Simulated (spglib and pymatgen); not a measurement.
## Nd$_{3}$Bi(Ru$_{2}$O$_{7}$)$_{2}$: one structure

```cif
data_Bi3Nd9O42Ru12
_chemical_formula_sum 'Nd9 Bi3 Ru12 O42'
_space_group_name_H-M_alt 'R-3m :H'
_space_group_IT_number 166
_space_group_name_Hall '-R 3 2"'
_cell_length_a 7.41308
_cell_length_b 7.41308
_cell_length_c 17.99792
_cell_angle_alpha 90.000
_cell_angle_beta 90.000
_cell_angle_gamma 120.000
loop_
_atom_site_label
_atom_site_type_symbol
_atom_site_symmetry_multiplicity
_atom_site_Wyckoff_symbol
_atom_site_fract_x
_atom_site_fract_y
_atom_site_fract_z
_atom_site_occupancy
Nd1 Nd 9 d 0.50000 0.50000 0.50000 1
Bi1 Bi 3 a 0.00000 0.00000 0.00000 1
Ru1 Ru 3 b 0.00000 0.00000 0.50000 1
Ru2 Ru 9 e 0.00000 0.50000 0.00000 1
O1 O 18 h 0.05920 0.52960 0.11007 1
O2 O 18 h 0.39446 0.19723 0.02491 1
O3 O 6 c 0.00000 0.00000 0.12557 1
```

### Question
Treat the ions as point charges Nd +3, Bi +3, Ru +4, O -2: what are the Madelung potentials and the lattice sum per formula unit?

### Answer
Ewald energy -856.03 eV per Nd3Bi(Ru2O7)2 (-82594 kJ/mol). Potentials: Nd (9d) -30.00 V, Bi (3a) -30.04 V, Ru (3b) -43.73 V, Ru (9e) -44.08 V, O (18h at 0.059, 0.530, 0.110) 23.28 V, O (18h at 0.394, 0.197, 0.025) 23.21 V, O (6c) 22.52 V (zero of potential: the cell average). This is the point-charge term alone, without repulsion, polarisation or covalency.

Structure: Materials Project mp-1220276, relaxed with DFT. (spglib and pymatgen; tolerance 0.01 Å.)
